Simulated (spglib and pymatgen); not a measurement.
Space group R-3m, hexagonal axes (No. 166); a = 5.8132 Å, b = 5.8132 Å, c = 20.2759 Å, α = 90.00°, β = 90.00°, γ = 120.00°

```csv
atom,site,symmetry,x,y,z
V,6c,3m,0.0000,0.0000,0.4045
Pb,6c,3m,0.0000,0.0000,0.2009
Pb,3a,-3m,0.0000,0.0000,0.0000
O,6c,3m,0.0000,0.0000,0.3196
O,18h,.m,0.1686,0.3373,0.0995
```

Problem. With the formal charges V +5, Pb +2, O -2, give the electrostatic site potentials and the Ewald energy per formula unit.

Solution. Ewald energy -520.93 eV per V2Pb3O8 (-50262 kJ/mol). Potentials: V (6c) -52.30 V, Pb (6c) -20.82 V, Pb (3a) -19.85 V, O (6c) 26.07 V, O (18h) 24.30 V (zero of potential: the cell average). This is the point-charge term alone, without repulsion, polarisation or covalency.

Coordinates from mp-21322 of the Materials Project (computed, not measured). Worked out with spglib and pymatgen to 0.01 Å.
